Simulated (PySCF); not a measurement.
Gas-phase reaction: Ge(CH3)4 + 3 C2H5F = GeHF3 + 2 C3H8 + C4H10 (n-butane)

Energies from PySCF (xtb for GFN2), thermal terms from the rigid-rotor harmonic-oscillator model, ideal gas at 1 bar. S°(298 K) at PBE0/def2-TZVP differs from the NASA 1993 table for C4H10 (n-butane) (-9 J/mol/K); whether the harmonic model or the table's entry is off was not settled. † marks an energy on the PBE0/def2-TZVP geometry and frequencies; other levels use their own. 6-31G* has spherical d functions here. All species are closed-shell singlets. B3LYP is the form with VWN-RPA correlation. Ge: all electrons, no relativistic terms. GeHF3: computed as isolated molecules; such fragments, hydroxides, amides, oligomers or adducts are transient or little studied in the gas. The harmonic model lacks anharmonicity and excited electronic states, which grow with temperature; levels with a mode under 35 cm⁻¹ are left out. Internal rotation in Ge(CH3)4, C2H5F, C3H8, C4H10 (n-butane) is treated as a harmonic vibration of one conformer, which makes the entropy rough.

ΔH° and ΔS° at 298 K: B3LYP/def2-TZVP† -285 kJ, -37 J/K; BLYP/def2-TZVP† -278 kJ, -37 J/K; GFN2-xTB -407 kJ, -38 J/K; HF/6-31G* -321 kJ, -36 J/K.

Q: With the heat capacities included, give log10 K (1 bar) at 600, 800, 1600, 2000, 2500 K from B3LYP/def2-TZVP†, BLYP/def2-TZVP†, GFN2-xTB, HF/6-31G*.

A: 
```
T (K)  B3LYP/def2-TZVP†  BLYP/def2-TZVP†  GFN2-xTB  HF/6-31G*
-----  ----------------  ---------------  --------  ---------
600                22.7             22.1      33.3       25.9
800                16.4             15.9      24.3       18.8
1600                6.9              6.6      10.8        8.1
2000                5.0              4.8       8.1        5.9
2500                3.4              3.3       5.9        4.2
```
